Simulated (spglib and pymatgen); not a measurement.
Space group R-3m, hexagonal axes (No. 166); a = b = 4.558 Å, c = 22.399 Å, α = β = 90.00°, γ = 120.00°

| atom | site | symmetry | x | y | z |
|---|---|---|---|---|---|
| K | 3a | -3m | 0.0000 | 0.0000 | 0.0000 |
| Rb | 3b | -3m | 0.0000 | 0.0000 | 0.5000 |
| Cl | 6c | 3m | 0.0000 | 0.0000 | 0.2541 |

Problem. Expand the sites to the full conventional cell.

Solution. 12 atoms, in fractional coordinates:

```
atom       x       y       z
----  ------  ------  ------
K     0.0000  0.0000  0.0000
K     0.3333  0.6667  0.6667
K     0.6667  0.3333  0.3333
Rb    0.0000  0.0000  0.5000
Rb    0.3333  0.6667  0.1667
Rb    0.6667  0.3333  0.8333
Cl    0.0000  0.0000  0.2541
Cl    0.0000  0.0000  0.7459
Cl    0.3333  0.6667  0.4126
Cl    0.3333  0.6667  0.9208
Cl    0.6667  0.3333  0.0792
Cl    0.6667  0.3333  0.5874
```

The structure is the DFT-relaxed one (GGA, GGA+U or r2SCAN) of Materials Project entry mp-1223311. By spglib and pymatgen, symprec 0.01 Å.
